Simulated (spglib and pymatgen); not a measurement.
Space group Cmcm (No. 63); a = 6.7617 Å, b = 14.7979 Å, c = 6.1799 Å, α = 90.00°, β = 90.00°, γ = 90.00°

| atom | site | symmetry | x | y | z |
|---|---|---|---|---|---|
| Rb | 4c | m2m | 0.0000 | 0.2066 | 0.7500 |
| Rb | 4c | m2m | 0.0000 | 0.4166 | 0.2500 |
| As | 8g | ..m | 0.1780 | 0.1065 | 0.2500 |
| Pd | 4a | 2/m.. | 0.0000 | 0.0000 | 0.0000 |

In the conventional cell, repeated periodically, the Rb atom at (0.0000, 0.4166, 0.2500) of the first cell is removed; no atom relaxes.

Question: What space group results, and how do the sites split?

Answer: Orthorhombic, point group mm2 (order 4, from 8), Pearson symbol oP19. Sites in one of the equivalent settings:

Space group Pmm2 (No. 25); a = 6.180 Å, b = 6.762 Å, c = 14.798 Å, α = β = γ = 90.00°

```tsv
atom	site	symmetry	x	y	z
Rb	1c	mm2	0.5000	0.0000	0.2066
Rb	1b	mm2	0.0000	0.5000	0.2934
Rb	1d	mm2	0.5000	0.5000	0.0834
As	2h	m..	0.5000	0.3220	0.3935
As	2g	m..	0.0000	0.1780	0.1065
Pd	2e	.m.	0.2500	0.0000	0.0000
Rb	1d	mm2	0.5000	0.5000	0.7066
Rb	1a	mm2	0.0000	0.0000	0.7934
Rb	1c	mm2	0.5000	0.0000	0.5834
Rb	1b	mm2	0.0000	0.5000	0.9166
As	2h	m..	0.5000	0.1780	0.8935
As	2g	m..	0.0000	0.3220	0.6065
Pd	2f	.m.	0.2500	0.5000	0.5000
```

The structure is the DFT-relaxed one (GGA, GGA+U or r2SCAN) of Materials Project entry mp-1205560. (spglib and pymatgen; tolerance 0.01 Å.)
